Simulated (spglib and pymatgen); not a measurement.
# Tm$_{2}$Ga$_{10}$Os$_{3}$: a form to analyse

```yaml
crystal:
  lattice:
    - [8.81037, 0.00000, 0.00000]
    - [0.00000, 8.81037, 0.00000]
    - [0.00000, 0.00000, 6.32204]
  atoms:
    - { symbol: Tm, position: [0.18296, 0.31704, 0.00000] }
    - { symbol: Tm, position: [0.81704, 0.68296, 0.00000] }
    - { symbol: Tm, position: [0.68296, 0.18296, 0.00000] }
    - { symbol: Tm, position: [0.31704, 0.81704, 0.00000] }
    - { symbol: Ga, position: [0.50000, 0.00000, 0.28211] }
    - { symbol: Ga, position: [0.50000, 0.00000, 0.71789] }
    - { symbol: Ga, position: [0.00000, 0.50000, 0.28211] }
    - { symbol: Ga, position: [0.00000, 0.50000, 0.71789] }
    - { symbol: Ga, position: [0.29284, 0.56110, 0.70750] }
    - { symbol: Ga, position: [0.70716, 0.43890, 0.29250] }
    - { symbol: Ga, position: [0.43890, 0.29284, 0.70750] }
    - { symbol: Ga, position: [0.56110, 0.70716, 0.29250] }
    - { symbol: Ga, position: [0.70716, 0.43890, 0.70750] }
    - { symbol: Ga, position: [0.29284, 0.56110, 0.29250] }
    - { symbol: Ga, position: [0.56110, 0.70716, 0.70750] }
    - { symbol: Ga, position: [0.43890, 0.29284, 0.29250] }
    - { symbol: Ga, position: [0.79284, 0.93890, 0.29250] }
    - { symbol: Ga, position: [0.20716, 0.06110, 0.70750] }
    - { symbol: Ga, position: [0.93890, 0.20716, 0.29250] }
    - { symbol: Ga, position: [0.06110, 0.79284, 0.70750] }
    - { symbol: Ga, position: [0.20716, 0.06110, 0.29250] }
    - { symbol: Ga, position: [0.79284, 0.93890, 0.70750] }
    - { symbol: Ga, position: [0.06110, 0.79284, 0.29250] }
    - { symbol: Ga, position: [0.93890, 0.20716, 0.70750] }
    - { symbol: Os, position: [0.17850, 0.32150, 0.50000] }
    - { symbol: Os, position: [0.82150, 0.67850, 0.50000] }
    - { symbol: Os, position: [0.67850, 0.17850, 0.50000] }
    - { symbol: Os, position: [0.32150, 0.82150, 0.50000] }
    - { symbol: Os, position: [0.00000, 0.00000, 0.00000] }
    - { symbol: Os, position: [0.50000, 0.50000, 0.00000] }
```

### Question
Convert this structure to an XYZ file.

### Answer

```xyz
30
Lattice="8.8104 0.0000 0.0000 0.0000 8.8104 0.0000 0.0000 0.0000 6.3220" Properties=species:S:1:pos:R:3 pbc="T T T"
Tm     1.6119     2.7932     0.0000
Tm     7.1984     6.0171     0.0000
Tm     6.0171     1.6119     0.0000
Tm     2.7932     7.1984     0.0000
Ga     4.4052     0.0000     1.7835
Ga     4.4052     0.0000     4.5385
Ga     0.0000     4.4052     1.7835
Ga     0.0000     4.4052     4.5385
Ga     2.5800     4.9435     4.4728
Ga     6.2303     3.8669     1.8492
Ga     3.8669     2.5800     4.4728
Ga     4.9435     6.2303     1.8492
Ga     6.2303     3.8669     4.4728
Ga     2.5800     4.9435     1.8492
Ga     4.9435     6.2303     4.4728
Ga     3.8669     2.5800     1.8492
Ga     6.9852     8.2721     1.8492
Ga     1.8252     0.5383     4.4728
Ga     8.2721     1.8252     1.8492
Ga     0.5383     6.9852     4.4728
Ga     1.8252     0.5383     1.8492
Ga     6.9852     8.2721     4.4728
Ga     0.5383     6.9852     1.8492
Ga     8.2721     1.8252     4.4728
Os     1.5727     2.8325     3.1610
Os     7.2377     5.9778     3.1610
Os     5.9778     1.5727     3.1610
Os     2.8325     7.2377     3.1610
Os     0.0000     0.0000     0.0000
Os     4.4052     4.4052     0.0000
```

Structure: Materials Project mp-647243, relaxed with DFT. Worked out with spglib and pymatgen to 0.01 Å.
